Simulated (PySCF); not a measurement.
CH$_{6}$AsBO$_{2}$ (SMILES COB(O)[AsH2]), singlet, geometry from GFN2-xTB, atoms displaced at random by about 0.03 Å a coordinate; B3LYP/STO-3G, gradient (PySCF).

PySCF was given this input:
```python
from pyscf import gto, scf, dft

mol = gto.Mole()
mol.atom = '''
    B    -0.114186    0.479008   -0.434569
    As    0.295163   -0.625424    1.289571
    H    -0.913718   -1.348971    1.147798
    H    -0.432231    0.477717    2.156724
    O    -0.347538    1.895874   -0.517731
    H    -0.291049    2.353175    0.291895
    O    -0.204411   -0.255797   -1.524216
    C    -0.450271    0.201126   -2.816813
    H     0.372255   -0.110706   -3.479964
    H    -1.401903   -0.123174   -3.188665
    H    -0.391880    1.253887   -2.867718
'''
mol.basis = 'sto-3g'
mol.charge = 0
mol.spin = 0
mol.verbose = 4
mol.build()

mf = dft.RKS(mol)
mf.xc = 'b3lyp'
mf.grids.level = 1
mf.kernel()
g = mf.nuc_grad_method()
g.grid_response = False
grad = g.kernel()
```

Predict the main parts of the log of this PySCF run.


```
PySCF version 2.14.0

[INPUT] verbose = 4
[INPUT] num. atoms = 11
[INPUT] num. electrons = 66
[INPUT] charge = 0
[INPUT] spin (= nelec alpha-beta = 2S) = 0
[INPUT] symmetry False subgroup None
[INPUT] Mole.unit = angstrom
[INPUT] Symbol           X                Y                Z      unit          X                Y                Z       unit  Magmom
[INPUT]  1 B     -0.114186000000   0.479008000000  -0.434569000000 AA   -0.215780267260   0.905193931476  -0.821216392226 Bohr   0.0
[INPUT]  2 As     0.295163000000  -0.625424000000   1.289571000000 AA    0.557777232105  -1.181880071730   2.436936008181 Bohr   0.0
[INPUT]  3 H     -0.913718000000  -1.348971000000   1.147798000000 AA   -1.726676775085  -2.549185739981   2.169023866324 Bohr   0.0
[INPUT]  4 H     -0.432231000000   0.477717000000   2.156724000000 AA   -0.816798212547   0.902754295049   4.075617686276 Bohr   0.0
[INPUT]  5 O     -0.347538000000   1.895874000000  -0.517731000000 AA   -0.656751637879   3.582682626684  -0.978369796197 Bohr   0.0
[INPUT]  6 H     -0.291049000000   2.353175000000   0.291895000000 AA   -0.550002898829   4.446856273173   0.551601607130 Bohr   0.0
[INPUT]  7 O     -0.204411000000  -0.255797000000  -1.524216000000 AA   -0.386280806848  -0.483386273485  -2.880350794680 Bohr   0.0
[INPUT]  8 C     -0.450271000000   0.201126000000  -2.816813000000 AA   -0.850888871834   0.380073056529  -5.323005114114 Bohr   0.0
[INPUT]  9 H      0.372255000000  -0.110706000000  -3.479964000000 AA    0.703459998500  -0.209204020346  -6.576178883346 Bohr   0.0
[INPUT] 10 H     -1.401903000000  -0.123174000000  -3.188665000000 AA   -2.649212723206  -0.232765125667  -6.025703552986 Bohr   0.0
[INPUT] 11 H     -0.391880000000   1.253887000000  -2.867718000000 AA   -0.740545873695   2.369503021153  -5.419201622485 Bohr   0.0

nuclear repulsion = 318.584199643497
number of shells = 26
number of NR pGTOs = 132
number of NR cGTOs = 44
basis = sto-3g
ecp = {}

******** <class 'pyscf.dft.rks.RKS'> ********
method = RKS
initial guess = minao
damping factor = 0
level_shift factor = 0
DIIS = <class 'pyscf.scf.diis.CDIIS'>
diis_start_cycle = 1
diis_space = 8
diis_damp = 0
SCF conv_tol = 1e-09
SCF conv_tol_grad = None
SCF max_cycles = 50
direct_scf = True
direct_scf_tol = 1e-13
XC library pyscf.dft.libxc version 7.1.2
    S. Lehtola, C. Steigemann, M. J. T. Oliveira, and M. A. L. Marques,  SoftwareX 7, 1–5 (2018)
XC functionals = b3lyp
    P. J. Stephens, F. J. Devlin, C. F. Chabalowski, and M. J. Frisch,  J. Phys. Chem. 98, 11623 (1994)
radial grids:
    Treutler-Ahlrichs [JCP 102, 346 (1995); DOI:10.1063/1.469408] (M4) radial grids

becke partition: Becke, JCP 88, 2547 (1988); DOI:10.1063/1.454033
pruning grids: <function nwchem_prune>
grids dens level: 1
symmetrized grids: False
atomic radii adjust function: <function treutler_atomic_radii_adjust>
small_rho_cutoff = 0
Set gradient conv threshold to 3.16228e-05
Initial guess from minao.
tot grids = 42888
init E= -2422.63545369141
  HOMO = -0.450598058129737  LUMO = -0.134433075784174  gap/eV = 8.60329
cycle= 1 E= -2424.58570759859  delta_E= -1.95  |g|= 0.739  |ddm|= 4.03
  HOMO = -0.0631570678293438  LUMO = 0.162069847477437  gap/eV = 6.12874
cycle= 2 E= -2424.58584328161  delta_E= -0.000136  |g|= 0.805  |ddm|= 2.15
  HOMO = -0.12377613721837  LUMO = 0.175485663202513  gap/eV = 8.14333
cycle= 3 E= -2424.78753998959  delta_E= -0.202  |g|= 0.107  |ddm|=  1.1
  HOMO = -0.147995132786252  LUMO = 0.160777633971616  gap/eV = 8.40213
cycle= 4 E= -2424.79153450182  delta_E= -0.00399  |g|= 0.0222  |ddm|= 0.193
  HOMO = -0.148188169564432  LUMO = 0.158449952092795  gap/eV = 8.34405
cycle= 5 E= -2424.79169935596  delta_E= -0.000165  |g|= 0.00919  |ddm|= 0.0431
  HOMO = -0.147986504118207  LUMO = 0.159354904001688  gap/eV = 8.36319
cycle= 6 E= -2424.79172594638  delta_E= -2.66e-05  |g|= 0.00175  |ddm|= 0.0142
  HOMO = -0.147983432891962  LUMO = 0.15965747708728  gap/eV = 8.37134
cycle= 7 E= -2424.79172700945  delta_E= -1.06e-06  |g|= 0.000288  |ddm|= 0.00312
  HOMO = -0.147963069245025  LUMO = 0.159578337990113  gap/eV = 8.36863
cycle= 8 E= -2424.79172704587  delta_E= -3.64e-08  |g|= 3.66e-05  |ddm|= 0.000669
  HOMO = -0.147963540733165  LUMO = 0.159587988724428  gap/eV = 8.36890
cycle= 9 E= -2424.79172704653  delta_E= -6.61e-10  |g|= 7.69e-06  |ddm|= 9.85e-05
  HOMO = -0.14796373000605  LUMO = 0.159586801315407  gap/eV = 8.36888
Extra cycle  E= -2424.79172704656  delta_E= -2.68e-11  |g|= 5.12e-06  |ddm|= 2.84e-05
converged SCF energy = -2424.79172704656

******** <class 'pyscf.grad.rks.Gradients'> for <class 'pyscf.dft.rks.RKS'> ********
unit = Eh/Bohr
grid_response = False
--------------- RKS gradients ---------------
         x                y                z
0 B     0.0033376734    -0.0567269962    -0.0512399865
1 As     0.0059346491    -0.0573949631    -0.0081116301
2 H     0.0182481287     0.0125381617     0.0015214888
3 H    -0.0188001443     0.0291144499     0.0174673769
4 O    -0.0005921449     0.0936637961     0.1017956892
5 H    -0.0093503757    -0.0419960638    -0.0963635992
6 O    -0.0060475049     0.0505096989    -0.0148306961
7 C    -0.0257922731    -0.0066686748     0.0298756711
8 H    -0.0000131469     0.0145586403     0.0069400730
9 H     0.0254781948     0.0129381680     0.0116953790
10 H     0.0077852443    -0.0506513333     0.0012906874
----------------------------------------------
```
